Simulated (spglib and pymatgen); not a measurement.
La$_{6}$Ni$_{6}$P$_{17}$ structure problem

Consider the following.

```xyz
29
Lattice="-5.0927 5.0927 5.0927 5.0927 -5.0927 5.0927 5.0927 5.0927 -5.0927" Properties=species:S:1:pos:R:3 pbc="T T T"
La     0.0000     7.2344     0.0000
La     7.2344     0.0000     0.0000
La     0.0000     2.9510     0.0000
La     2.9510     0.0000     0.0000
La     0.0000     0.0000     7.2344
La     0.0000     0.0000     2.9510
Ni     0.0000     2.5463     5.0927
Ni     2.5463     0.0000     5.0927
Ni     5.0927     2.5463     0.0000
Ni     2.5463     5.0927     0.0000
Ni     5.0927     0.0000     2.5463
Ni     0.0000     5.0927     2.5463
P      0.0000     0.0000     0.0000
P      2.8994     2.8994     2.8994
P     -2.1933     2.1933     2.1933
P      2.1933     2.1933    -2.1933
P      2.1933    -2.1933     2.1933
P      3.0615     3.0615     0.6880
P     -2.0312     2.0312     4.4047
P      2.0312     2.0312     5.7807
P      2.0312    -2.0312     4.4047
P      0.6880     3.0615     3.0615
P      4.4047    -2.0312     2.0312
P      5.7807     2.0312     2.0312
P      4.4047     2.0312    -2.0312
P      3.0615     0.6880     3.0615
P      2.0312     4.4047    -2.0312
P      2.0312     5.7807     2.0312
P     -2.0312     4.4047     2.0312
```

Problem. What is the symmetry of this crystal? Give space group, standard cell and sites.

Solution. Cubic, point group -43m, Pearson symbol cI58; the primitive cell holds 29 atoms. Sites, in one of the equivalent choices of origin:

Space group I-43m (No. 217); a = b = c = 10.185 Å, α = β = γ = 90.00°

```
atom  site  symmetry       x       y       z
----  ----  --------  ------  ------  ------
La     12e      2.mm  0.0000  0.0000  0.2897
Ni     12d      -4..  0.0000  0.2500  0.5000
P       2a      -43m  0.0000  0.0000  0.0000
P       8c       .3m  0.2847  0.2847  0.2847
P      24g       ..m  0.0675  0.3006  0.3006
```

Coordinates from mp-17684 of the Materials Project (computed, not measured). By spglib and pymatgen, symprec 0.01 Å.
